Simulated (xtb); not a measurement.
xtb input (GFN2-xTB):

```bash
xtb mol.xyz --gfn 2 --sp --chrg 0 --uhf 0
```
mol.xyz:
```
6

C     -1.73209992    -0.03807944     0.20717380
C     -0.41943778    -0.00922115     0.05016831
Cl     0.55798338    -1.43856173     0.04393521
Cl     0.46903202     1.46114021    -0.16677494
H     -2.30348914     0.87811506     0.20466772
H     -2.24654642    -0.97814555     0.33955502
```

Output:

```
           -------------------------------------------------
          |                Calculation Setup                |
           -------------------------------------------------

           -------------------------------------------------
          |                 G F N 2 - x T B                 |
           -------------------------------------------------

        Reference                      10.1021/acs.jctc.8b01176
      * Hamiltonian:
        H0-scaling (s, p, d)           1.850000    2.230000    2.230000
        zeta-weighting                 0.500000
      * Dispersion:
        s8                             2.700000
        a1                             0.520000
        a2                             5.000000
        s9                             5.000000
      * Repulsion:
        kExp                           1.500000    1.000000
        rExp                           1.000000
      * Coulomb:
        alpha                          2.000000
        third order                    shell-resolved
        anisotropic                    true
        a3                             3.000000
        a5                             4.000000
        cn-shift                       1.200000
        cn-exp                         4.000000
        max-rad                        5.000000

          ...................................................
          :                      SETUP                      :
          :.................................................:
          :  # basis functions                  30          :
          :  # atomic orbitals                  28          :
          :  # shells                           12          :
          :  # electrons                        24          :
          :  max. iterations                   250          :
          :  Hamiltonian                  GFN2-xTB          :
          :  restarted?                      false          :
          :  GBSA solvation                  false          :
          :  PC potential                    false          :
          :  electronic temp.          300.0000000     K    :
          :  accuracy                    1.0000000          :
          :  -> integral cutoff          0.2500000E+02      :
          :  -> integral neglect         0.1000000E-07      :
          :  -> SCF convergence          0.1000000E-05 Eh   :
          :  -> wf. convergence          0.1000000E-03 e    :
          :  Broyden damping             0.4000000          :
          :  net charge                          0          :
          :  unpaired electrons                  0          :
          ...................................................

 iter      E             dE          RMSdq      gap      omega  full diag
   1    -14.4233573 -0.144234E+02  0.532E+00    5.07       0.0  T
   2    -14.4484716 -0.251143E-01  0.411E+00    4.42       1.0  T
   3    -14.4632858 -0.148142E-01  0.199E+00    4.59       1.0  T
   4    -14.4675164 -0.423062E-02  0.831E-01    4.55       1.0  T
   5    -14.4687242 -0.120780E-02  0.114E-01    4.53       1.0  T
   6    -14.4687324 -0.816907E-05  0.374E-02    4.53       1.1  T
   7    -14.4687338 -0.136064E-05  0.236E-02    4.53       1.7  T
   8    -14.4687346 -0.866645E-06  0.977E-03    4.53       4.2  T
   9    -14.4687348 -0.150316E-06  0.192E-03    4.53      21.3  T
  10    -14.4687348 -0.967478E-08  0.117E-03    4.53      35.0  T
  11    -14.4687348 -0.245539E-08  0.270E-04    4.53     151.0  T
  12    -14.4687348 -0.338929E-11  0.103E-04    4.53     396.7  T

   *** convergence criteria satisfied after 12 iterations ***

         #    Occupation            Energy/Eh            Energy/eV
      -------------------------------------------------------------
         1        2.0000           -1.0752095             -29.2579
       ...           ...                  ...                  ...
         6        2.0000           -0.5273232             -14.3492
         7        2.0000           -0.5149264             -14.0119
         8        2.0000           -0.4852972             -13.2056
         9        2.0000           -0.4466863             -12.1550
        10        2.0000           -0.4463839             -12.1467
        11        2.0000           -0.4369664             -11.8905
        12        2.0000           -0.4172310             -11.3534 (HOMO)
        13                         -0.2507272              -6.8226 (LUMO)
        14                         -0.1908721              -5.1939
        15                         -0.1353444              -3.6829
        16                         -0.0057079              -0.1553
        17                         -0.0029516              -0.0803
       ...                                ...                  ...
        28                          0.5558605              15.1257
      -------------------------------------------------------------
                  HL-Gap            0.1665038 Eh            4.5308 eV
             Fermi-level           -0.3339791 Eh           -9.0880 eV

 SCC (total)                   0 d,  0 h,  0 min,  0.009 sec
 SCC setup                      ...        0 min,  0.000 sec (  2.005%)
 Dispersion                     ...        0 min,  0.000 sec (  0.869%)
 classical contributions        ...        0 min,  0.000 sec (  0.504%)
 integral evaluation            ...        0 min,  0.002 sec ( 17.848%)
 iterations                     ...        0 min,  0.004 sec ( 50.005%)
 molecular gradient             ...        0 min,  0.002 sec ( 25.492%)
 printout                       ...        0 min,  0.000 sec (  2.908%)

         :::::::::::::::::::::::::::::::::::::::::::::::::::::
         ::                     SUMMARY                     ::
         :::::::::::::::::::::::::::::::::::::::::::::::::::::
         :: total energy             -14.369507433379 Eh    ::
         :: gradient norm              0.009908772044 Eh/a0 ::
         :: HOMO-LUMO gap              4.530800288432 eV    ::
         ::.................................................::
         :: SCC energy               -14.468734125749 Eh    ::
         :: -> isotropic ES            0.007352305266 Eh    ::
         :: -> anisotropic ES         -0.000659819560 Eh    ::
         :: -> anisotropic XC          0.004778963933 Eh    ::
         :: -> dispersion             -0.003797170971 Eh    ::
         :: repulsion energy           0.099226692370 Eh    ::
         :: add. restraining           0.000000000000 Eh    ::
         :: total charge              -0.000000000000 e     ::
         :::::::::::::::::::::::::::::::::::::::::::::::::::::

           -------------------------------------------------
          |                Property Printout                |
           -------------------------------------------------

    * Orbital Energies and Occupations

         #    Occupation            Energy/Eh            Energy/eV
      -------------------------------------------------------------
         1        2.0000           -1.0752095             -29.2579
         2        2.0000           -1.0723118             -29.1791
         3        2.0000           -0.6634011             -18.0521
         4        2.0000           -0.5893627             -16.0374
         5        2.0000           -0.5541406             -15.0789
         6        2.0000           -0.5273232             -14.3492
         7        2.0000           -0.5149264             -14.0119
         8        2.0000           -0.4852972             -13.2056
         9        2.0000           -0.4466863             -12.1550
        10        2.0000           -0.4463839             -12.1467
        11        2.0000           -0.4369664             -11.8905
        12        2.0000           -0.4172310             -11.3534 (HOMO)
Note: The following floating-point exceptions are signalling: IEEE_UNDERFLOW_FLAG IEEE_DENORMAL
normal termination of xtb
        13                         -0.2507272              -6.8226 (LUMO)
        14                         -0.1908721              -5.1939
        15                         -0.1353444              -3.6829
        16                         -0.0057079              -0.1553
        17                         -0.0029516              -0.0803
        18                         -0.0015311              -0.0417
        19                         -0.0011132              -0.0303
        20                         -0.0009707              -0.0264
        21                         -0.0005418              -0.0147
        22                          0.0001007               0.0027
        23                          0.0227075               0.6179
       ...                                ...                  ...
        28                          0.5558605              15.1257
      -------------------------------------------------------------
                  HL-Gap            0.1665038 Eh            4.5308 eV
             Fermi-level           -0.3339791 Eh           -9.0880 eV

     #   Z          covCN         q      C6AA      α(0)
     1   6 C        2.914    -0.114    30.894     9.114
     2   6 C        2.762     0.168    24.370     8.084
     3  17 Cl       1.069    -0.119   102.886    15.518
     4  17 Cl       1.069    -0.119   102.886    15.518
     5   1 H        0.926     0.092     1.858     2.131
     6   1 H        0.926     0.092     1.858     2.131

 Mol. C6AA /au·bohr⁶  :       1122.150121
 Mol. C8AA /au·bohr⁸  :      38773.529900
 Mol. α(0) /au        :         52.497882

Wiberg/Mayer (AO) data.
largest (>0.10) Wiberg bond orders for each atom

 ---------------------------------------------------------------------------
     #   Z sym  total        # sym  WBO       # sym  WBO       # sym  WBO
 ---------------------------------------------------------------------------
     1   6 C    3.976 --     2 C    1.873     5 H    0.961     6 H    0.961
     2   6 C    3.883 --     1 C    1.873     3 Cl   1.000     4 Cl   1.000
     3  17 Cl   1.162 --     2 C    1.000
     4  17 Cl   1.162 --     2 C    1.000
     5   1 H    0.991 --     1 C    0.961
     6   1 H    0.991 --     1 C    0.961
 ---------------------------------------------------------------------------

Topologies differ in total number of bonds
Writing topology from bond orders to xtbtopo.mol

molecular dipole:
                 x           y           z       tot (Debye)
 q only:       -0.783      -0.017       0.094
   full:       -0.561      -0.012       0.067       1.436
molecular quadrupole (traceless):
                xx          xy          yy          xz          yz          zz
 q only:        2.663       0.124      -2.263      -0.375       0.125      -0.400
  q+dip:        2.957       0.100      -1.564      -0.528      -0.004      -1.393
   full:        2.211       0.071      -1.072      -0.406      -0.017      -1.140

           -------------------------------------------------
          | TOTAL ENERGY              -14.369507433379 Eh   |
          | GRADIENT NORM               0.009908772044 Eh/α |
          | HOMO-LUMO GAP               4.530800288432 eV   |
           -------------------------------------------------

------------------------------------------------------------------------
------------------------------------------------------------------------
 total:
 SCF:
```
